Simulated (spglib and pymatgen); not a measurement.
Space group P6/mmm (No. 191); a = 5.1550 Å, b = 5.1550 Å, c = 9.7339 Å, α = 90.00°, β = 90.00°, γ = 120.00°

| atom | site | symmetry | x | y | z |
|---|---|---|---|---|---|
| Pr | 2e | 6mm | 0.0000 | 0.0000 | 0.3408 |
| Pr | 1a | 6/mmm | 0.0000 | 0.0000 | 0.0000 |
| Co | 3g | mmm | 0.5000 | 0.5000 | 0.5000 |
| Co | 6i | 2mm | 0.5000 | 0.5000 | 0.2047 |
| Co | 2c | -6m2 | 0.3333 | 0.6667 | 0.0000 |
| B | 4h | 3m. | 0.3333 | 0.6667 | 0.3500 |

All Pr atoms are moved by 0.15 Å along [100], the rest is kept.

Task: What space group results, and how do the sites split?

Result: Orthorhombic, point group mm2 (order 4, from 24), Pearson symbol oS36. Geometry alone; nothing is said of energy. Sites in one of the equivalent settings:

Space group Amm2 (No. 38); a = 9.734 Å, b = 8.929 Å, c = 5.155 Å, α = 90.00°, β = 90.00°, γ = 90.00°

| atom | site | symmetry | x | y | z |
|---|---|---|---|---|---|
| Pr | 4c | .m. | 0.3408 | 0.0000 | 0.0291 |
| Pr | 2a | mm2 | 0.0000 | 0.0000 | 0.0291 |
| Co | 2b | mm2 | 0.5000 | 0.0000 | 0.5000 |
| Co | 4e | m.. | 0.5000 | 0.2500 | 0.2500 |
| Co | 8f | 1 | 0.2047 | 0.2500 | 0.2500 |
| Co | 4c | .m. | 0.2047 | 0.0000 | 0.5000 |
| Co | 4d | m.. | 0.0000 | 0.3333 | 0.0000 |
| B | 8f | 1 | 0.3500 | 0.3333 | 0.0000 |

Coordinates from mp-5457 of the Materials Project (computed, not measured). By spglib and pymatgen, symprec 0.01 Å.
